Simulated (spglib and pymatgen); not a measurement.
Space group P2₁/c (No. 14); a = 5.797 Å, b = 3.524 Å, c = 5.534 Å, α = 90.00°, β = 107.30°, γ = 90.00°

```csv
atom,site,symmetry,x,y,z
Ag,2a,-1,0.0000,0.0000,0.0000
Ag,2d,-1,0.5000,0.0000,0.5000
O,4e,1,0.7076,0.1659,0.2802
```

Task: Which reflections appear in the electron diffraction pattern down [110]?

Result: one of each Friedel pair, out to 0.93 1/Å (kinematic intensities, thin crystal, no double diffraction; above 0.5 % of the strongest):

| hkl | g (1/Å) | d (Å) | I (%) |
|---|---|---|---|
| 1 -1 0 | 0.336 | 2.973 | 4.8 |
| 1 -1 -1 | 0.359 | 2.788 | 71 |
| 002 | 0.379 | 2.642 | 49 |
| 1 -1 1 | 0.411 | 2.430 | 100 |
| 1 -1 -2 | 0.465 | 2.153 | 2.3 |
| 1 -1 2 | 0.545 | 1.835 | 2.7 |
| 1 -1 -3 | 0.612 | 1.634 | 50 |
| 2 -2 -1 | 0.669 | 1.494 | 1.1 |
| 2 -2 0 | 0.673 | 1.486 | 43 |
| 1 -1 3 | 0.705 | 1.419 | 24 |
| 2 -2 -2 | 0.717 | 1.394 | 26 |
| 2 -2 1 | 0.727 | 1.375 | 1.4 |
| 004 | 0.757 | 1.321 | 38 |
| 2 -2 2 | 0.823 | 1.215 | 17 |
| 1 -1 4 | 0.876 | 1.141 | 0.7 |
| 2 -2 -4 | 0.929 | 1.076 | 18 |

Coordinates from mp-1079720 of the Materials Project (computed, not measured). Analysis: spglib and pymatgen, 0.01 Å.
